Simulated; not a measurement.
## Ca2NbAlS3O3 (double perovskite-derived) (R3m): excitons and absorption by GW and BSE

How strongly are electron and hole bound in Ca2NbAlS3O3 (double perovskite-derived) (R3m), and what does that do to ε₂?

Calculated with an electronic-structure code; G0W0 and the Bethe-Salpeter equation on PBE, plane waves, PAW.

## Step 1: Set-up

Symmetry: R3m, No. 160, trigonal system. Conventional cell: a = 6.043 Å, b = 6.043 Å, c = 15.301 Å, α = 90.00°, β = 90.00°, γ = 120.00°. Ca has 6 S at 2.97 to 3.21 Å and 6 O at 3.02 Å nearest. Nearest to Ca lie 3 O at 2.74 Å and 6 S at 3.04 Å and 1 Al at 3.07 Å. Nearest to Al lie 3 O at 1.90 Å and 3 S at 2.41 Å. Nearest to Nb lie 3 O at 2.01 Å and 3 S at 2.42 Å. O has 1 Al at 1.90 Å and 1 Nb at 2.01 Å and 3 Ca at 2.74 to 3.02 Å nearest. Nearest to S lie 1 Al at 2.41 Å and 1 Nb at 2.42 Å and 4 Ca at 2.97 to 3.21 Å. It derives from Ca2NbAlO6. Farther neighbours and most contacts between anions are not listed.

The structure was relaxed with PBE. The runs that relaxed it are not among those shown.

## Step 2: The shift of the conduction bands

G0W0 replaces the xc potential by the self-energy, built once from these orbitals. Only a window of levels is corrected, while the sums run over the empty bands that the input names. This step takes PAW set soft_1 files.

This step: G0W0 on PBE, plane waves, PAW; PAW set soft_1.

input.yaml

```yaml
crystal:
  lattice:
    - [3.0216881574, 1.7445724711, 5.100479631]
    - [-3.0216881574, 1.7445724711, 5.100479631]
    - [0.0, -3.4891449422, 5.100479631]
  atoms:
    - { symbol: Ca, position: [0.7568350626, 0.7568350626, 0.7568350626] }
    - { symbol: Ca, position: [0.2289169269, 0.2289169269, 0.2289169269] }
    - { symbol: Al, position: [1.0282501309, 0.0282501309, 0.0282501309] }
    - { symbol: Nb, position: [0.4763475797, 0.4763475797, 0.4763475797] }
    - { symbol: O, position: [0.7678334106, 0.2468049473, 0.2468049473] }
    - { symbol: S, position: [0.7539247535, 0.7539247535, 0.2403574877] }
    - { symbol: O, position: [0.2468049473, 0.2468049473, 0.7678334106] }
    - { symbol: S, position: [0.2403574877, 0.7539247535, 0.7539247535] }
    - { symbol: O, position: [0.2468049473, 0.7678334106, 0.2468049473] }
    - { symbol: S, position: [0.7539247535, 0.2403574877, 0.7539247535] }
kpoints:
  mp_grid: { grid: [4, 4, 4] }
hamiltonian:
  xc: pbe
  pseudopotentials: { kind: paw, paw: { folder: soft_1 } }
scf:
  occupations: { method: fixed }
gw:
  n_empty_bands: 811
  ecut_chi: 170.0
  qp_bands: [v3, c3]
  qp_kpoints: band_edges
  screening: { model: contour_deformation }
```

On the command line:

```console
> dft run input.yaml --threads 2 --pin off --max-ram 92160MiB --backend cuda --events-out ev --progress --plain --runs-dir out --devices 1 --max-vram 13GiB
```

Numbers of over 12 decimals in the logs are rounded to 6 here.

The log of the run:

```text
GPUs: using 1 of 1 available (devices: 1).
Engine: dft, x86_64-unknown-linux-gnu
Pseudopotentials: kind: paw
Pseudopotential: Ca, paw, valence charge 10, recommended cutoff 420 eV (normal), soft_1/Ca.paw
Pseudopotential: Al, paw, valence charge 3, recommended cutoff 420 eV (normal), soft_1/Al.paw
Pseudopotential: Nb, paw, valence charge 13, recommended cutoff 420 eV (normal), soft_1/Nb.paw
Pseudopotential: O, paw, valence charge 6, recommended cutoff 420 eV (normal), soft_1/O.paw
Pseudopotential: S, paw, valence charge 6, recommended cutoff 420 eV (normal), soft_1/S.paw
Functional definition: PBE
  parameter kappa = 0.804
  parameter beta = 0.066725
  exchange = pbe_x(kappa = kappa, mu = beta*pi^2/3)
  correlation = pbe_c(beta = beta)
device memory: the entry about to start is reckoned to put 2.4 GiB on a device that reports 42.0 GiB free (of which the cap on the GPU budget leaves the run 13.0 GiB)
GPU FFT provider: cuFFT
GPU libraries: cuBLAS 13.8.2, cuFFT 12.4.0, cuSOLVER 12.3.4
Crystal: 10 atoms, lattice volume = 161.325 Å³
Basis set: ecut = 420 eV, 3173 PW (Γ)
Bands: 46, of which v1, the nominal top of the filled ones, is band 36 counted from 1 (35 counted from 0)
Symmetry: 6 space group operations
Space group: R3m (ITA 160), of the structure as read, at distance tolerance 5.4e-5 Å
k-points: 13 of 64 (time reversal used)
Non-local potential: Ca, projectors of the file, l = 0: 3, l = 1: 2, l = 2: 2
Non-local potential: Al, projectors of the file, l = 0: 2, l = 1: 2, l = 2: 1
Non-local potential: Nb, projectors of the file, l = 0: 3, l = 1: 2, l = 2: 2, l = 3: 1
[...]
conduction bottom: of the k-points left out ik 4 came nearest to being solved in a further pass, in band 38 (counted from 1, as in the quasiparticle table): it holds the edge there only if its correction is more favourable than any solved in that band by at least 0.527 eV; those differ by 0.155 eV
  `?` marks the rows in doubt; gw_qp.tsv's column doubts and the gw_qp event give each row's grounds
    ik  band        ε_KS         Σx   Σc(E_QP)       V_xc       Z   E_QP_lin       E_QP  E_QP is
     0    34      9.4282   -18.5202     1.9253   -16.1114  0.6776     8.9254     8.9446  root
     0    35      9.4704   -17.3840     0.5100   -16.6564  0.6712     9.2462     9.2528  root
     0    36      9.4704   -17.3840     0.5100   -16.6564  0.6712     9.2462     9.2528  root
     0    37      9.7689   -12.3539    -4.7324   -17.4028  0.6679    10.0948    10.0854  root
     0    38     10.0001   -13.4582    -3.8476   -17.4794  0.6615    10.1782    10.1736  root
     0    39     10.0001   -13.4582    -3.8476   -17.4794  0.6615    10.1782    10.1736  root
     1    34      8.3120   -18.2681     1.9347   -15.9794  0.6748     7.9942     7.9580  root
     1    35      8.4343   -18.5970     2.1760   -16.0389  0.6388     8.0874     8.0522  root
[...]
7    37      9.8420   -12.6675    -4.7535   -17.7350  0.6611    10.1669    10.1560  root ?
[...]
12    36      9.2992   -18.0775     1.3226   -16.4658  0.6664     8.9810     9.0101  root
    12    37      9.8512   -12.8011    -4.7843   -17.8729  0.6590    10.1648    10.1388  root
    12    38     10.3041   -13.0782    -4.9722   -18.3791  0.6197    10.6332    10.6328  root
    12    39     10.3041   -13.0782    -4.9722   -18.3791  0.6197    10.6332    10.6328  root
[key lines of the parts left out:]
SCF converged after 11 iterations
Free energy (F): -13143.398392 eV
Fermi energy:    9.470370 eV
```

It took 83 s on 1 × NVIDIA H100 80GB HBM3 (shared by 6 runs) with 2 threads of AMD EPYC 7R13 (Zen 3), shared host; peak memory 3.4 GiB.

Numbers from this step:

```
bands summed                                 : 847
RPA ε∞ on this mesh (eigenvalues)            : 6.185, 74.10, 74.10
plane waves in the screening matrix          : 839
q-points in the mesh                         : 64
G0W0 gap on the mesh                         : 0.8326 eV
k of the valence top                         : 0, 0, 0
k of the conduction bottom                   : 0, 0, 0
starting gap on the mesh                     : 0.2986 eV
Z at the valence top                         : 0.6712
Z at the conduction bottom                   : 0.6679
least direct G0W0 gap on the computed points : 0.8326 eV
```

The gap on the mesh goes from 0.30 eV to 0.83 eV, a correction of +0.53 eV. Between the two edge states, bare exchange in place of the xc potential would open the gap by 5.78 eV, and correlation takes back 5.24 eV.

The least gap on the mesh changes by +0.534 eV; this is taken as a rigid shift (scissors) of the empty bands in the next step.

## Step 3: The Bethe-Salpeter equation

Light makes an electron and a hole together. The Bethe-Salpeter equation adds their screened attraction and their exchange, in a window of bands around the gap. The screening is rebuilt for this mesh, statically, with 262 empty bands and 150 eV, which need not match the G0W0 run that gave the shift.

This step: Bethe-Salpeter equation with static RPA screening on PBE, plane waves, PAW; PAW set soft_1.

Changes to input.yaml since step 2:

```diff
@@ -24,6 +24,14 @@
 gw:
-  n_empty_bands: 811
-  ecut_chi: 170.0
-  qp_bands: [v3, c3]
-  qp_kpoints: band_edges
-  screening: { model: contour_deformation }
+  n_empty_bands: 262
+  ecut_chi: 150
+  qp_bands: [v1, c1]
+  qp_kpoints: []
+  bse:
+    transition_bands: [v9, c7]
+    qp_source: scissors
+    spin: both
+    broadening: 0.1
+    e_max: 6
+    de: 0.05
+    n_excitons: 12
+    scissors: 0.534
```

The log of the run:

```text
GPUs: using 1 of 1 available (devices: 1).
[...]
GPU FFT provider: cuFFT
GPU libraries: cuBLAS 13.8.2, cuFFT 12.4.0, cuSOLVER 12.3.4
Crystal: 10 atoms, lattice volume = 161.325 Å³
Basis set: ecut = 420 eV, 3173 PW (Γ)
Bands: 46, of which v1, the nominal top of the filled ones, is band 36 counted from 1 (35 counted from 0)
[... 1 set-up line left out ...]
[...]
k-points: 13 of 64 (time reversal used)
[...]
GPU buffer pool allocated for 91125 grid points (all kernels)
[...]
SCF iter   1: F=—  HF=-13148.372283 eV  |F-HF|=—  |Δ(HF+E_count)|=         —  Δρ=7.64e-2  dr2=1.75e1  ethr=3.10e-3  ⟨swp⟩=8.2  Hψ=3378  notcnv=0  defer=88
[...]
SCF iter  11: F=-13143.398392 eV  HF=-13143.398392 eV  |F-HF|=1.10e-9  |Δ(HF+E_count)|=   3.13e-8  Δρ=1.49e-6  dr2=6.93e-9  ethr=1.39e-10  ⟨swp⟩=2.2  Hψ=1183  notcnv=0
SCF 1 converged in 11 iterations: F = -13143.398392 eV  dr2 = 6.93e-9
[...]
NSCF: frozen V_eff on 13 k-points
[...]
G₀W₀ screening: q 1/13
[... further progress lines ...]
BSE kernel: spin channel 1/2
BSE solve: spin channel 1/2
BSE kernel: spin channel 2/2
BSE solve: spin channel 2/2
[...]
SCF converged after 11 iterations
Free energy (F): -13143.398392 eV
[...]
Internal energy: -13143.398392 eV  (E = F + TS)
E sigma→0 (E₀):  -13143.398392 eV
Fermi energy:    9.470370 eV
[...]
--- Band table (eV; the first three rows and the last of 13) ---
  k-point 0: bands = [... 32 lower, 7.3228, 9.4282, 9.4704, 9.4704, 9.7689, 10.0001, 10.0001, 11.0399, ... 6 higher]
  k-point 1: bands = [... 32 lower, 7.1717, 8.3120, 8.4343, 9.4017, 9.9535, 10.3161, 10.4390, 11.4503, ... 6 higher]
  k-point 2: bands = [... 32 lower, 7.2228, 7.3753, 7.5620, 9.3108, 9.9816, 10.5494, 10.6567, 11.8338, ... 6 higher]
  k-point 12: bands = [... 32 lower, 6.2849, 9.2767, 9.2992, 9.2992, 9.8512, 10.3041, 10.3041, 12.3156, ... 6 higher]
--- G₀W₀: static screening alone, 64 q-points, 262 empty bands' worth ---
[...]
bands read: the sum over 298 bands ends inside a degenerate multiplet in 1 slot, whose members it reads at an even weight; the widest, k=0: bands 298 to 299 (counted from 1) at 1/2 each
  no quasiparticle row is asked (gw.qp_kpoints: []): no self-energy is formed
--- BSE, the full Hamiltonian: transition bands 28..43 (1-based), QP source scissors Δ = 0.5340 eV, η = 0.1000 eV ---
  direct gap over the transition bands E_g = 0.8326 eV
  independent-particle ε₂ (isotropic): the first peak in photon energy that reaches 0.5 of the largest value on the photon grid stands at 1.0500 eV
  singlet: D = 4039 transitions (at most N_k N_v N_c = 64·10·7), matrices of 43.53 MB by symmetry, their asymmetry as assembled 4.05e-13
    solver: dense (4039 poles)
    ε₂ (isotropic): the first peak in photon energy that reaches 0.5 of the largest value on the photon grid stands at 0.9500 eV
    lowest excitons Ω (binding E_g − Ω): Ω1 = 0.7783 eV (0.0543 eV) Ω2 = 0.7783 eV (0.0543 eV) Ω3 = 0.8159 eV (0.0167 eV)
  triplet (exchange-off; dark — its exciton energies are the physical product): D = 4039 transitions (at most N_k N_v N_c = 64·10·7), matrices of 43.53 MB by symmetry, their asymmetry as assembled 4.07e-13
    solver: dense (4039 poles)
[...]
```

The job ended after 40 s (1 × NVIDIA H100 80GB HBM3 (shared by 6 runs) with 2 threads; peak memory 2.2 GiB).

bse_excitons_triplet.tsv:

```text
# bse excitons: channel = triplet (dark — its exciton energies are the physical product), n_excitons = 12 (ranked ascending in energy_ev)
# transition_bands = [28, 43] (1-based inclusive; [v9, c7]), kernel dimension D = 4039 (at most N_k N_v N_c = 64 x 10 x 7), memory of the matrices that symmetry leaves = 43534496 bytes
# qp_source = scissors, shift_ev = 0.534000
# broadening_ev = 0.100000
# hamiltonian = full (excitation and de-excitation coupled)
# exchange_cutoff = none
# solver = dense
# direct_gap_ev = 0.832557
# matrix_asymmetry = 4.069509e-13
# rank	energy_ev	weight_ang2	binding_ev
1	0.757179	8.139018e1	0.075378
2	0.757179	8.139018e1	0.075378
3	0.810685	0.000000e0	0.021872
4	0.875167	8.414238e1	-0.042610
5	0.875167	8.414238e1	-0.042610
6	0.903045	0.000000e0	-0.070488
7	0.958263	9.870688e0	-0.125706
8	0.958263	9.870688e0	-0.125706
9	0.962592	2.098387e0	-0.130035
10	0.962592	2.098387e0	-0.130035
11	0.970545	0.000000e0	-0.137988
12	0.985658	0.000000e0	-0.153101
```

This step gave:

| Property | Result |
| --- | --- |
| RPA ε∞ on this mesh (eigenvalues) | 6.183, 74.16, 74.16 |
| lowest singlet exciton | 0.7783 eV |
| binding of the lowest state below the direct gap | 0.05428 eV |
| first strong exciton (over a fiftieth of the strongest listed) | 0.7783 eV |
| direct gap of the transition levels | 0.8326 eV |
| transitions in the window | 4039 |
| lowest triplet exciton | 0.7572 eV |
| triplet binding | 0.07538 eV |

The binding is 0.46 times the screened Coulomb term of one mesh cell (0.12 eV), so it is not shown settled. The estimate is rough where screening is anisotropic.

The lowest singlet stands at 0.778 eV, 0.054 eV under the least direct gap on its mesh.

Singlet. Exciton lines, with heights relative to the strongest:

```tsv
position (eV)	lines merged	label	weight, relative
0.778	2	binding 0.054 eV	55
0.816	1	binding 0.017 eV	0.0
0.916	2	0.083 eV above the gap	100
0.918	1	0.085 eV above the gap	0.0
0.962	2	0.130 eV above the gap	0.9
0.974	1	0.142 eV above the gap	0.0
0.983	2	0.151 eV above the gap	50
0.986	1	0.154 eV above the gap	0.0
```

Labels count from the least direct gap. A state built on deeper or higher bands can be bound though it lies near or above that gap.

The ε₂ has structure finer than the step of the table below, so its rows give means over 0.25 eV, whole bins alone (the curve runs from 0 to 6 eV). Peaks (eV: height): BSE xx=yy 0.950: 125; BSE zz 3.750: 6.13, 4.450: 5.33, 5.650: 3.89; no interaction, no local fields xx=yy 1.050: 110; no interaction, no local fields zz 2.800: 5.27, 3.800: 9.20, 4.200: 7.81.

Lorentzian half-width 0.1 eV; transition window only. Limits: finite bands, cutoff and mesh; mesh may overstate the screening; no spin-orbit coupling; exciton not shown settled in the k mesh. Table of ε₂ by photon energy; means over each step:

```tsv
photon energy (eV)	BSE xx=yy	BSE zz	no interaction, no local fields xx=yy	no interaction, no local fields zz
0.25	3.15	0.0120	1.82	0.0247
0.50	12.5	0.0279	5.70	0.0591
0.75	67.4	0.0623	24.6	0.142
1.00	94.2	0.207	83.0	0.554
1.25	29.8	0.510	86.1	0.873
1.50	9.69	0.411	26.1	1.03
1.75	4.20	0.291	8.72	0.872
2.00	2.91	0.246	4.04	0.810
2.25	4.26	0.318	2.97	1.12
2.50	5.32	0.721	3.66	3.67
2.75	3.60	1.14	3.54	4.58
3.00	3.09	1.64	3.35	2.71
3.25	3.16	1.64	3.89	1.73
3.50	3.30	3.29	4.13	4.09
3.75	3.89	5.45	5.20	7.86
4.00	3.64	4.01	5.99	6.58
4.25	2.90	5.02	4.90	6.87
4.50	3.06	4.82	4.63	5.33
4.75	4.17	3.94	5.02	3.84
5.00	3.58	3.55	4.19	3.20
5.25	3.71	3.49	4.45	3.16
5.50	3.97	3.53	4.41	3.47
5.75	4.56	3.67	4.33	3.51
```

## Step 4: What came out

| Property | Result |
| --- | --- |
| direct gap of the transition levels | 0.833 eV |
| lowest singlet exciton | 0.778 eV (not shown settled in the k mesh) |
| binding of the lowest state below the direct gap | 0.054 eV (not shown settled in the k mesh) |
| first strong exciton (over a fiftieth of the strongest listed) | 0.778 eV (not shown settled in the k mesh) |
| lowest triplet exciton | 0.757 eV (not shown settled in the k mesh) |
| BSE settings | 4×4×4 mesh, bands v9 to c7, scissors 0.534 eV, screening to 150 eV, broadening 0.1 eV |
| known limits | not at the basis limit; mesh may overstate the screening; no spin-orbit coupling; coarse k mesh |

In words: The lowest singlet lies at 0.778 eV, 0.054 eV below the direct gap of 0.833 eV and is bright. The lowest triplet lies 21 meV below the lowest singlet; electron-hole exchange lifts the singlet. Averaged over the axes and within the window, the tallest peak of ε₂ lies at 1.1 eV without the electron-hole interaction and at 0.9 eV with it (not always the same feature), and its height goes from 74 to 83; the share of the area under ε₂ that lies below the direct gap goes from 7 % (broadening alone) to 20 %. One cell of this mesh carries a screened Coulomb term of about 0.12 eV (Madelung constant of a cube times e² over ε∞ and the supercell's size, a rough estimate for this lattice), and the binding is 0.46 times that, so much of it may be the mesh's own, and it is not shown settled. A rigid shift treats all transitions alike. In the G0W0 table the openings from the upper filled bands to the empty bands at the same k run from +0.39 to +0.91 eV (median +0.66), where the shift is +0.53 eV, so peaks stand off by such differences. Screening is static and electronic alone, with no phonons, and the spectrum holds only transitions inside the band window. The 4×4×4 mesh is coarse for this cell (its supercell is 25 Å along the shortest edge). The RPA ε∞ on it, from the PBE start, is 6.18 and 74.10; such meshes misread the long-range screening, most where the gap is narrow. The RPA ε∞ on this mesh reaches over 25; with a narrow direct gap a coarse mesh can overstate it, and the correction is then too small. The many-body steps are scalar-relativistic: spin-orbit coupling is not in them.

[Paths, hosts, dates, memory and timing lines, banners, echoed tables and standing remarks are left out of the program output.]

[Logs are printed without paths, hosts, clocks, repeated set-up lines and the standing remarks that a program may print on its own settings, such as how far it seeks lower states.]

[Runs of the session that timed out or met a known fault of the program may be left out.]

[Cells called generated may have been cut or substituted from an entry of the Crystallography Open Database or the Materials Project.]

[Hosts, paths, dates, database ids (printed as entryN), source tags and the programs' standing remarks are cut or masked in the printed files.]
